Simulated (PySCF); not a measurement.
Gas-phase reaction: Sn2O2 + 4 H → Sn(OH)2 + SnH2

Method: PySCF energies plus ideal-gas RRHO corrections (1 bar). † marks an energy on the PBE0/def2-TZVP geometry and frequencies; other levels use their own. MP2 freezes the core. Open shells (unrestricted): H (multiplicity 2); the rest are closed-shell singlets. Sn: scalar-relativistic def2 core potential, no spin-orbit coupling. Sn2O2, Sn(OH)2, SnH2: computed as isolated molecules; such fragments, hydroxides, amides, oligomers or adducts are transient or little studied in the gas. MP2 isn't extrapolated to the basis-set limit; its ΔH°(298 K) is -662.7 kJ in def2-SVP and -684.0 kJ in def2-TZVPP. The harmonic model lacks anharmonicity and excited electronic states, which grow with temperature; levels with a mode under 35 cm⁻¹ are left out. Internal rotation in Sn(OH)2 is treated as a harmonic vibration of one conformer, which makes the entropy rough.

ΔH° and ΔS° at 298 K: BLYP/def2-TZVP† -759 kJ, -248 J/K; HF/def2-TZVP† -613 kJ, -248 J/K; MP2/def2-SVP† -663 kJ, -248 J/K; MP2/def2-TZVPP† -684 kJ, -248 J/K; PBE/def2-SVP -725 kJ, -251 J/K.

Question: With the heat capacities included, give log10 K (1 bar) at 500, 800, 1400, 1600, 2000 K from BLYP/def2-TZVP†, HF/def2-TZVP†, MP2/def2-SVP†, MP2/def2-TZVPP†, PBE/def2-SVP.

Answer: 
```json
[
 {"T (K)": "500", "BLYP/def2-TZVP†": "66.1", "HF/def2-TZVP†": "50.8", "MP2/def2-SVP†": "56.0", "MP2/def2-TZVPP†": "58.3", "PBE/def2-SVP": "62.4"},
 {"T (K)": "800", "BLYP/def2-TZVP†": "35.9", "HF/def2-TZVP†": "26.3", "MP2/def2-SVP†": "29.6", "MP2/def2-TZVPP†": "31.0", "PBE/def2-SVP": "33.5"},
 {"T (K)": "1400", "BLYP/def2-TZVP†": "14.0", "HF/def2-TZVP†": "8.5", "MP2/def2-SVP†": "10.4", "MP2/def2-TZVPP†": "11.2", "PBE/def2-SVP": "12.6"},
 {"T (K)": "1600", "BLYP/def2-TZVP†": "10.3", "HF/def2-TZVP†": "5.5", "MP2/def2-SVP†": "7.2", "MP2/def2-TZVPP†": "7.9", "PBE/def2-SVP": "9.0"},
 {"T (K)": "2000", "BLYP/def2-TZVP†": "5.1", "HF/def2-TZVP†": "1.3", "MP2/def2-SVP†": "2.6", "MP2/def2-TZVPP†": "3.2", "PBE/def2-SVP": "4.1"}
]
```
